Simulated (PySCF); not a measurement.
Gas-phase reaction: AlF₂OH + 2 Al = AlF₂ + Al₂O + H

Computed with PySCF (xtb for GFN2) and rigid-rotor harmonic-oscillator thermochemistry at 1 bar. † marks an energy on the PBE0/def2-TZVP geometry and frequencies; other levels use their own. CCSD(T) freezes the core. 6-31G* has spherical d functions here. Open shells (unrestricted): Al (multiplicity 2), AlF₂ (multiplicity 2), H (multiplicity 2); the rest are closed-shell singlets. GFN2 has no spin-polarisation term. Spin-orbit splitting is ignored; it lowers the true energy and changes the entropy of Al. AlF₂OH: computed as isolated molecules; such fragments, hydroxides, amides, oligomers or adducts are transient or little studied in the gas. CCSD(T) isn't extrapolated to the basis-set limit.

```csv
level,"ΔH°(298 K), kJ"
BLYP/def2-TZVP†,-102
CCSD(T)/def2-TZVPP†,-79
GFN2-xTB,-381
HF/6-31G*,…
HF/def2-TZVP†,…
M06-2X/def2-TZVP†,…
PBE0/def2-TZVP,…
LDA/def2-TZVP†,-114
ωB97M-V/def2-TZVP†,-109
```

**Question.** Fill in the missing entries.

**Answer.** 
- HF/6-31G*, ΔH°(298 K), kJ: -81
- HF/def2-TZVP†, ΔH°(298 K), kJ: -80
- M06-2X/def2-TZVP†, ΔH°(298 K), kJ: -124
- PBE0/def2-TZVP, ΔH°(298 K), kJ: -90
